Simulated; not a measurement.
DFT, PBE, plane waves, the program's default PAW files, spin-polarised: Fe(100) slab of 4 layers, 1x1, S adatom, atoms displaced (Fe4S), unrelaxed, 5 atoms, spin-polarised from a ferromagnetic start (3 μB on Fe). Basis and mesh were picked for this test and aren't claimed converged.

```json
{
 "cell": "2.87, 2.87, 25.90 Å; 90, 90, 90°",
 "distance_to_the_nearest_atom": "2.01 to 2.45 Å",
 "task": "single point",
 "k mesh": "8×8×1",
 "hamiltonian.xc": "pbe",
 "kind_of_files": "paw",
 "scf.occupations.method": "fermi_dirac",
 "scf.occupations.width": "0.05 eV",
 "output.forces": "true",
 "magnetization.spin_polarized": "true",
 "binding of workers (--pin)": "off",
 "k-point pools (--kpoint-pools)": "1",
 "memory maximum (--max-ram)": "8GiB",
 "accuracy": "medium (default)",
 "basis.precision": "auto (default)",
 "basis.xc_grid": "2 (default)",
 "scf.eigensolver.kind": "auto (default)",
 "scf.convergence.dr2_threshold": "1e-07 (default)",
 "scf.lower_state_search": "light (default)",
 "k-points after symmetry (for each spin)": "34",
 "bands_at_the_start": "50",
 "electrons": "70",
 "plane waves at Γ": "4171",
 "cutoff (eV)": "420",
 "FFT grid": "20×20×180",
 "symmetry_operations": "1"
}
```

One run each.

All on 4 threads. Base settings, kept where nothing else is said: scf.mixing.algorithm = auto (default), scf.mixing.preconditioner = auto (default), scf.algorithm = auto (default) (scf.mixing.beta, scf.mixing.ndim, scf.mixing.q_tf not set). The settings tried:…
- scf.mixing.preconditioner = kerker_dos
- scf.mixing.ndim = 4
- scf.mixing.algorithm = broyden, scf.mixing.preconditioner = kerker, scf.mixing.q_tf = 1.5 1/Å
- scf.mixing.algorithm = anderson, scf.mixing.ndim = 1
- scf.mixing.preconditioner = ldos
- scf.mixing.algorithm = msr1
- scf.mixing.algorithm = broyden, scf.mixing.beta = 1
- scf.mixing.algorithm = broyden, scf.mixing.preconditioner = kerker
- scf.algorithm = direct_min
- scf.mixing.algorithm = anderson, scf.mixing.ndim = 4
- scf.mixing.preconditioner = kerker
- scf.mixing.preconditioner = none
- scf.mixing.algorithm = broyden, scf.mixing.beta = 0.7
- scf.mixing.algorithm = broyden
- scf.mixing.algorithm = anderson, scf.mixing.ndim = 16
- scf.mixing.algorithm = broyden, scf.mixing.beta = 0.3
- scf.mixing.algorithm = anderson
- scf.mixing.ndim = 16
- scf.mixing.algorithm = broyden, scf.mixing.beta = 0.1
- scf.mixing.algorithm = broyden, scf.mixing.preconditioner = none
- scf.mixing.preconditioner = local_kerker
- scf.mixing.algorithm = broyden, scf.mixing.preconditioner = kerker, scf.mixing.q_tf = 0.5 1/Å
- the base settings

Problem. Which settings need the fewest SCF iterations (all cycles of the run, searches included), which the most, and do any fail to converge?

Solution. Fewest SCF iterations (all cycles of the run, searches included), with those close behind: scf.mixing.ndim = 16 (13); the base settings (14); scf.mixing.algorithm = msr1 (14); scf.mixing.preconditioner = ldos (14); scf.mixing.ndim = 4 (15); scf.algorithm = direct_min (15); scf.mixing.algorithm = anderson, scf.mixing.ndim = 4 (16). Most among those that reach the base run's result: scf.mixing.preconditioner = kerker (69); scf.mixing.algorithm = broyden, scf.mixing.preconditioner = kerker, scf.mixing.q_tf = 1.5 1/Å (64); scf.mixing.algorithm = broyden, scf.mixing.preconditioner = kerker (61). All converged.

```json
[
 {"setting": "scf.mixing.ndim = 16", "SCF iterations (all cycles of the run, searches included)": "13", "applications of H to a band": "97617", "end": "converged"},
 {"setting": "the base settings", "SCF iterations (all cycles of the run, searches included)": "14", "applications of H to a band": "100959", "end": "converged"},
 {"setting": "scf.mixing.algorithm = msr1", "SCF iterations (all cycles of the run, searches included)": "14", "applications of H to a band": "100959", "end": "converged"},
 {"setting": "scf.mixing.preconditioner = ldos", "SCF iterations (all cycles of the run, searches included)": "14", "applications of H to a band": "100959", "end": "converged"},
 {"setting": "scf.mixing.ndim = 4", "SCF iterations (all cycles of the run, searches included)": "15", "applications of H to a band": "108570", "end": "converged"},
 {"setting": "scf.algorithm = direct_min", "SCF iterations (all cycles of the run, searches included)": "15", "applications of H to a band": "447376", "end": "converged"},
 {"setting": "scf.mixing.algorithm = anderson, scf.mixing.ndim = 4", "SCF iterations (all cycles of the run, searches included)": "16", "applications of H to a band": "107508", "end": "converged"},
 {"setting": "scf.mixing.algorithm = broyden", "SCF iterations (all cycles of the run, searches included)": "17", "applications of H to a band": "139955", "end": "converged"},
 {"setting": "scf.mixing.algorithm = broyden, scf.mixing.beta = 0.3", "SCF iterations (all cycles of the run, searches included)": "17", "applications of H to a band": "139955", "end": "converged"},
 {"setting": "scf.mixing.algorithm = broyden, scf.mixing.beta = 0.7", "SCF iterations (all cycles of the run, searches included)": "17", "applications of H to a band": "143429", "end": "converged"},
 {"setting": "scf.mixing.algorithm = anderson, scf.mixing.ndim = 16", "SCF iterations (all cycles of the run, searches included)": "18", "applications of H to a band": "143326", "end": "converged"},
 {"setting": "scf.mixing.algorithm = anderson", "SCF iterations (all cycles of the run, searches included)": "19", "applications of H to a band": "147177", "end": "converged"},
 {"setting": "scf.mixing.algorithm = broyden, scf.mixing.beta = 1", "SCF iterations (all cycles of the run, searches included)": "19", "applications of H to a band": "164214", "end": "converged"},
 {"setting": "scf.mixing.algorithm = broyden, scf.mixing.preconditioner = none", "SCF iterations (all cycles of the run, searches included)": "21", "applications of H to a band": "140884", "end": "converged"},
 {"setting": "scf.mixing.algorithm = broyden, scf.mixing.beta = 0.1", "SCF iterations (all cycles of the run, searches included)": "22", "applications of H to a band": "138827", "end": "converged"},
 {"setting": "scf.mixing.preconditioner = none", "SCF iterations (all cycles of the run, searches included)": "24", "applications of H to a band": "139579", "end": "converged"},
 {"setting": "scf.mixing.preconditioner = local_kerker", "SCF iterations (all cycles of the run, searches included)": "25", "applications of H to a band": "159461", "end": "converged"},
 {"setting": "scf.mixing.algorithm = broyden, scf.mixing.preconditioner = kerker, scf.mixing.q_tf = 0.5 1/Å", "SCF iterations (all cycles of the run, searches included)": "31", "applications of H to a band": "208670", "end": "converged"},
 {"setting": "scf.mixing.algorithm = anderson, scf.mixing.ndim = 1", "SCF iterations (all cycles of the run, searches included)": "36", "applications of H to a band": "166606", "end": "converged"},
 {"setting": "scf.mixing.preconditioner = kerker_dos", "SCF iterations (all cycles of the run, searches included)": "60", "applications of H to a band": "318695", "end": "converged"},
 {"setting": "scf.mixing.algorithm = broyden, scf.mixing.preconditioner = kerker", "SCF iterations (all cycles of the run, searches included)": "61", "applications of H to a band": "468781", "end": "converged"},
 {"setting": "scf.mixing.algorithm = broyden, scf.mixing.preconditioner = kerker, scf.mixing.q_tf = 1.5 1/Å", "SCF iterations (all cycles of the run, searches included)": "64", "applications of H to a band": "326737", "end": "converged"},
 {"setting": "scf.mixing.preconditioner = kerker", "SCF iterations (all cycles of the run, searches included)": "69", "applications of H to a band": "359264", "end": "converged"}
]
```

An iteration's cost differs between solvers, so these counts don't give the time. 2 planned settings were not run, for want of time.

Keys are those of the program.
